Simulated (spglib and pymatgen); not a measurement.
**Ce2Mn3Cu9As7: a form to analyse**

Space group P-6 (No. 174); a = b = 9.832 Å, c = 4.002 Å, α = β = 90.00°, γ = 120.00°

```
atom  site  symmetry       x       y       z
----  ----  --------  ------  ------  ------
Ce      1a      -6..  0.0000  0.0000  0.0000
Ce      1f      -6..  0.6667  0.3333  0.5000
Mn      3k       m..  0.1154  0.5429  0.5000
Cu      3j       m..  0.3811  0.0879  0.0000
Cu      3j       m..  0.2130  0.3850  0.0000
Cu      3k       m..  0.2895  0.2451  0.5000
As      3j       m..  0.6284  0.0846  0.0000
As      3k       m..  0.0370  0.2503  0.5000
As      1c      -6..  0.3333  0.6667  0.0000
```

**Question.** List the spots of the zero-order Laue zone for the beam along [101].

**Answer.** one of each Friedel pair, out to 0.59 1/Å (kinematic intensities, thin crystal, no double diffraction; above 0.5 % of the strongest):

```
hkl      g (1/Å)  d (Å)  I (%)
-------  -------  -----  -----
010        0.117  8.515    0.7
020        0.235  4.257    1.7
1 0 -1     0.276  3.622    1.1
1 -1 -1    0.276  3.622    1.1
1 1 -1     0.322  3.104    1.0
1 -2 -1    0.322  3.104    1.0
030        0.352  2.838     29
1 2 -1     0.399  2.508     48
1 -3 -1    0.399  2.508    100
040        0.470  2.129     38
1 3 -1     0.492  2.034     28
1 -4 -1    0.492  2.034     15
050        0.587  1.703    1.7
2 1 -2     0.588  1.699    1.0
2 -3 -2    0.588  1.699    1.8
```

Coordinates from mp-1191913 of the Materials Project (computed, not measured). Analysis: spglib and pymatgen, 0.01 Å.
